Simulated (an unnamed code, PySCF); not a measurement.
Gas-phase reaction (SMILES): FC(F)(F)Br + 4 [H][H] (H2) -> Br (HBr) + C (CH4) + 3 F (HF); energy of full hydrogenation.

Each molecule is optimised on its own at B3LYP-D3(BJ)/def2-TZVP (unnamed code). Cores are frozen in the correlated levels unless marked. Spin-orbit coupling is left out. The frozen core is the preceding noble-gas configuration, with the filled d and f shells of earlier blocks. No relativistic terms. Basis-set limits of correlation are two-point, X^-3; Hartree-Fock from the larger set. Thermal terms are rigid-rotor harmonic-oscillator values from B3LYP-D3(BJ) frequencies (unnamed code or PySCF) at 298.15 K and 1 atm. 1 Eh = 627.5095 kcal/mol.

| species | E, CCSD(T)/CBS(cc-pVTZ,cc-pVQZ) (unnamed code) (Eh) | E, wB97M-V/def2-TZVPD (unnamed code) (Eh) | H - E (Eh) |
|---|---|---|---|
| FC(F)(F)Br | -2910.08884 | -2911.72383 | 0.01971 |
| [H][H] (H2) | -1.17450 | -1.16077 | 0.01336 |
| Br (HBr) | -2573.28320 | -2574.60901 | 0.00927 |
| C (CH4) | -40.45816 | -40.49098 | 0.04840 |
| F (HF) | -100.39146 | -100.46200 | 0.01259 |

Question: Work out ΔE and ΔH at 298.15 K at the first level, then ΔH at the second.

Answer: 
1. ΔE = [(-2573.28320) + (-40.45816) + 3×(-100.39146)] - [(-2910.08884) + 4×(-1.17450)] = -0.12890 Eh = -80.9 kcal/mol at CCSD(T)/CBS(cc-pVTZ,cc-pVQZ).
2. The terms H - E add up to 0.02229 Eh, so ΔH = (-0.12890 + (0.02229))×627.5095 = -66.9 kcal/mol.
3. At wB97M-V/def2-TZVPD the same steps give ΔE = -74.7 and ΔH = -60.7 kcal/mol, a shift of +6.2 from the first level.
4. Tabulated enthalpies of formation (FC(F)(F)Br -155.9 kcal/mol, ATcT 1.112; [H][H] (H2) 0.0 kcal/mol, zero by definition; Br (HBr) -8.6 kcal/mol, ATcT 1.112; C (CH4) -17.8 kcal/mol, ATcT 1.112; F (HF) -65.2 kcal/mol, ATcT 1.112) give ΔH = -66.1, so the errors are -0.8 and +5.4 kcal/mol; the tables hold anharmonic motion, scalar relativity, spin-orbit effects, which both levels lack, and core correlation, which the frozen-core level lacks.
